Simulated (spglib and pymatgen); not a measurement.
# KAlSb4 in Pnma

Space group Pnma (No. 62); a = 10.529 Å, b = 4.254 Å, c = 18.117 Å, α = 90.00°, β = 90.00°, γ = 90.00°

```csv
atom,site,symmetry,x,y,z
K,4c,.m.,0.3230,0.2500,0.0664
Al,4c,.m.,0.1815,0.2500,0.8683
Sb,4c,.m.,0.1717,0.2500,0.3990
Sb,4c,.m.,0.1123,0.2500,0.7250
Sb,4c,.m.,0.0343,0.7500,0.0498
Sb,4c,.m.,0.0688,0.2500,0.2532
```

Generate every atomic position in the conventional cell.

24 atoms, in fractional coordinates:

```tsv
atom	x	y	z
K	0.1770	0.7500	0.5664
K	0.3230	0.2500	0.0664
K	0.6770	0.7500	0.9336
K	0.8230	0.2500	0.4336
Al	0.1815	0.2500	0.8683
Al	0.3185	0.7500	0.3683
Al	0.6815	0.2500	0.6317
Al	0.8185	0.7500	0.1317
Sb	0.1717	0.2500	0.3990
Sb	0.3283	0.7500	0.8990
Sb	0.6717	0.2500	0.1010
Sb	0.8283	0.7500	0.6010
Sb	0.1123	0.2500	0.7250
Sb	0.3877	0.7500	0.2250
Sb	0.6123	0.2500	0.7750
Sb	0.8877	0.7500	0.2750
Sb	0.0343	0.7500	0.0498
Sb	0.4657	0.2500	0.5498
Sb	0.5343	0.7500	0.4502
Sb	0.9657	0.2500	0.9502
Sb	0.0688	0.2500	0.2532
Sb	0.4312	0.7500	0.7532
Sb	0.5688	0.2500	0.2468
Sb	0.9312	0.7500	0.7468
```

The structure is the DFT-relaxed one (GGA, GGA+U or r2SCAN) of Materials Project entry mp-29373. Worked out with spglib and pymatgen to 0.01 Å.
